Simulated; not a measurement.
Input file for the program: R-CCSD(T)/cc-pVTZ on GeH4Se2 (SMILES [SeH][GeH2][SeH]), a point of a torsion scan. The run froze 42 orbitals, filled d shells among them.

Input for the program:
```yaml
crystal:
  periodic: [false, false, false]
  atoms:
    - {symbol: Se, position_ang: [-1.93791581, 0.81717238, -0.12074031]}
    - {symbol: Ge, position_ang: [-0.26800985, -0.82228463, 0.06955335]}
    - {symbol: Se, position_ang: [-0.05781623, -1.75607371, 2.21220498]}
    - {symbol: H, position_ang: [-1.04445115, 1.89069958, 0.22310366]}
    - {symbol: H, position_ang: [1.08094238, -0.24507815, -0.31707318]}
    - {symbol: H, position_ang: [-0.60196278, -1.90548417, -0.94201030]}
    - {symbol: H, position_ang: [-1.47041539, -1.68442334, 2.47746480]}
basis:
  gaussian:
    orbitals: cc-pVTZ
magnetization: {spin_polarized: false}
correlation: {method: ccsd_t, electrons: outside_noble_gas}
scf: {lower_state_search: off}
```

Task: Predict the final total energy.

Result: -6878.0618 hartree (reference determinant -6877.5637, T1 diagnostic 0.011).

Task: How many basis functions does it have, and what does it roughly cost on one machine?

Result: 185 functions; around 40 core-seconds (rough).
